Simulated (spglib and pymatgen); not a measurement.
Space group P-3m1 (No. 164); a = b = 5.8003 Å, c = 7.3354 Å, α = β = 90.00°, γ = 120.00°

| atom | site | symmetry | x | y | z |
|---|---|---|---|---|---|
| Sc | 1a | -3m. | 0.0000 | 0.0000 | 0.0000 |
| Tl | 1b | -3m. | 0.0000 | 0.0000 | 0.5000 |
| Mo | 2d | 3m. | 0.6667 | 0.3333 | 0.2492 |
| O | 6i | .m. | 0.3317 | 0.1658 | 0.1713 |
| O | 2d | 3m. | 0.6667 | 0.3333 | 0.4830 |

Task: Treat the ions as point charges Sc +3, Tl +1, Mo +6, O -2: what are the Madelung potentials and the lattice sum per formula unit?

Result: Ewald energy -629.50 eV per ScTl(MoO4)2 (-60737 kJ/mol). Potentials: Sc (1a) -36.12 V, Tl (1b) -11.27 V, Mo (2d) -58.72 V, O (6i) 27.46 V, O (2d) 26.28 V (zero of potential: the cell average). This is the point-charge term alone, without repulsion, polarisation or covalency.

Structure: Materials Project mp-19450, relaxed with DFT. (spglib and pymatgen; tolerance 0.01 Å.)
